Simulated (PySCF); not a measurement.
Gas-phase reaction: 2 AlCl₂F + 2 AlH₃ → 3 AlH₂Cl + AlClF₂

Method: PySCF energies plus ideal-gas RRHO corrections (1 bar). † marks an energy on the PBE0/def2-TZVP geometry and frequencies. CCSD(T) freezes the core. All species are closed-shell singlets. AlH₃, AlH₂Cl: computed as isolated molecules; such fragments, hydroxides, amides, oligomers or adducts are transient or little studied in the gas. CCSD(T) isn't extrapolated to the basis-set limit; its ΔH°(298 K) is -21.1 kJ in def2-SVP and -22.6 kJ in def2-TZVPP. The harmonic model lacks anharmonicity and excited electronic states, which grow with temperature; levels with a mode under 35 cm⁻¹ are left out.

ΔH° and ΔS° at 298 K: BLYP/def2-TZVP† -28 kJ, 22 J/K; CCSD(T)/def2-SVP† -21 kJ, 22 J/K; CCSD(T)/def2-TZVPP† -23 kJ, 22 J/K.

Question: With the heat capacities included, give log10 K (1 bar) at 500, 600, 1400, 1600, 1800 K from BLYP/def2-TZVP†, CCSD(T)/def2-SVP†, CCSD(T)/def2-TZVPP†.

Answer: 
```csv
T (K),BLYP/def2-TZVP†,CCSD(T)/def2-SVP†,CCSD(T)/def2-TZVPP†
500,4.1,3.3,3.5
600,3.6,3.0,3.1
1400,2.1,1.9,1.9
1600,2.0,1.8,1.8
1800,1.9,1.7,1.7
```
